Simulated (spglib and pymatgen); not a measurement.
Film: MgPPt5, P4/mmm (No. 123), a = b = 3.9107 Å, c = 6.9632 Å, α = β = γ = 90.00°.

Substrate: ZnO, P6₃mc (No. 186), a = b = 3.2373 Å, c = 5.2221 Å, α = β = 90.00°, γ = 120.00°; face (001).

**Question.** Find a small coincidence cell for low-index faces of MgPPt5 on ZnO (001), and its misfit.

**Answer.** Several could match; the one computed here: lattice matching after Zur and McGill, cells up to 250 Å², about 3 % in length and 1 % in angle, strain as put on the film; geometry alone, chemistry at the interface ignored.

| film face | film meshes | substrate meshes | area (Å²) | side 1 (Å) | side 2 (Å) | angle (°) | strain 1 (%) | strain 2 (%) |
|---|---|---|---|---|---|---|---|---|
| (001) | 3 | 5 | 45.4 | 5.61 | 8.57 | 70.9 | +1.4 | -2.1 |
| (100) | 8 | 24 | 217.8 | 14.11 | 16.82 | 66.6 | +1.3 | -1.8 |
| (110) | 5 | 22 | 199.7 | 5.61 | 35.61 | 90.0 | +1.4 | +2.3 |
| (101) | 6 | 21 | 190.6 | 11.67 | 16.82 | 76.1 | -0.5 | +2.3 |

ZnO: Coordinates from mp-2133 of the Materials Project (computed, not measured).

Coordinates from mp-15780 of the Materials Project (computed, not measured). Worked out with spglib and pymatgen to 0.01 Å.
